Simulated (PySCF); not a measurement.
Gas-phase reaction: 4 BCl₂ + 2 HCl → BH₂Cl + 3 BCl₃

Energies from PySCF, thermal terms from the rigid-rotor harmonic-oscillator model, ideal gas at 1 bar. † marks an energy on the PBE0/def2-TZVP geometry and frequencies; other levels use their own. MP2 freezes the core. Open shells (unrestricted): BCl₂ (multiplicity 2); the rest are closed-shell singlets. BH₂Cl: computed as isolated molecules; such fragments, hydroxides, amides, oligomers or adducts are transient or little studied in the gas. MP2 isn't extrapolated to the basis-set limit.

```csv
level,"ΔH°(298 K), kJ"
HF/def2-TZVP†,-796
M06-2X/def2-TZVP†,-978
MP2/def2-SVP†,-1021
PBE0/def2-TZVP,?
r2SCAN/def2-TZVP†,?
```

**Question.** Fill in the missing entries.

**Answer.** 
- PBE0/def2-TZVP, ΔH°(298 K), kJ: -953
- r2SCAN/def2-TZVP†, ΔH°(298 K), kJ: -925
